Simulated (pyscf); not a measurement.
`[F][C]([F])([Cl])[Cl]` + `[F][C][F]` [singlet] → `[F][C]([F])([Cl])[C]([F])([F])[Cl]` (insertion; singlet surface; C–Cl broken, C–C, C–Cl formed). Structures and frequencies: ωB97X-D3(BJ)/def2-SVP in PySCF. Energies in eV from the separated reactants.

| level | barrier | reaction energy |
|---|---|---|
| ωB97X-D3(BJ)/def2-TZVP | 2.58 | -2.54 |
| PBE/def2-TZVP | 1.85 | -2.49 |
| r²SCAN/def2-TZVP | 1.94 | -2.69 |
| M06-2X/def2-TZVP | 2.45 | -2.64 |
| ωB97M-D3(BJ)/def2-TZVP | 2.54 | -2.42 |
| HF/def2-TZVP | 3.69 | -2.17 |

The functionals in the table span 0.73 eV in this barrier, from PBE to ωB97X-D3(BJ). From the product side, F–C•(F)–C(F)(F)–Cl + Cl• lies, by one bond made or cut, 1.28 eV under this saddle at ωB97M-D3(BJ). This is the saddle that the search found; another between the same sides may lie lower.
